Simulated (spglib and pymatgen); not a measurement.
**Ba₃HoIrRuO₉ in P6₃mc**

Space group P6₃mc (No. 186); a = b = 5.945 Å, c = 14.669 Å, α = β = 90.00°, γ = 120.00°

```csv
atom,site,symmetry,x,y,z
Ba,2a,3m.,0.0000,0.0000,0.2501
Ba,2b,3m.,0.6667,0.3333,0.4072
Ba,2b,3m.,0.6667,0.3333,0.0946
Ho,2a,3m.,0.0000,0.0000,0.0012
Ru,2b,3m.,0.3333,0.6667,0.3369
Ir,2b,3m.,0.3333,0.6667,0.1645
O,6c,.m.,0.1757,0.3514,0.4118
O,6c,.m.,0.1754,0.3509,0.0859
O,6c,.m.,0.0203,0.5101,0.2508
```

The cell is strained by -3 % along [110]; perpendicular directions and fractional coordinates are kept.

**Question.** What space group results, and how do the sites split?

**Answer.** Orthorhombic, point group mm2 (order 4, from 12), Pearson symbol oS60. Sites in one of the equivalent settings:

Space group Cmc2₁ (No. 36); a = 5.7667 Å, b = 10.2971 Å, c = 14.6692 Å, α = β = γ = 90.00°

| atom | site | symmetry | x | y | z |
|---|---|---|---|---|---|
| Ba | 4a | m.. | 0.0000 | 0.0000 | 0.2499 |
| Ba | 4a | m.. | 0.0000 | 0.6667 | 0.0928 |
| Ba | 4a | m.. | 0.0000 | 0.6667 | 0.4054 |
| Ho | 4a | m.. | 0.0000 | 0.0000 | 0.4988 |
| Ru | 4a | m.. | 0.0000 | 0.3333 | 0.1631 |
| Ir | 4a | m.. | 0.0000 | 0.3333 | 0.3355 |
| O | 8b | 1 | 0.2365 | 0.4122 | 0.0882 |
| O | 4a | m.. | 0.0000 | 0.1757 | 0.0882 |
| O | 8b | 1 | 0.2368 | 0.4123 | 0.4141 |
| O | 4a | m.. | 0.0000 | 0.1754 | 0.4141 |
| O | 8b | 1 | 0.2348 | 0.2551 | 0.2492 |
| O | 4a | m.. | 0.0000 | 0.4899 | 0.2492 |

Coordinates from mp-1228398 of the Materials Project (computed, not measured). By spglib and pymatgen, symprec 0.01 Å.
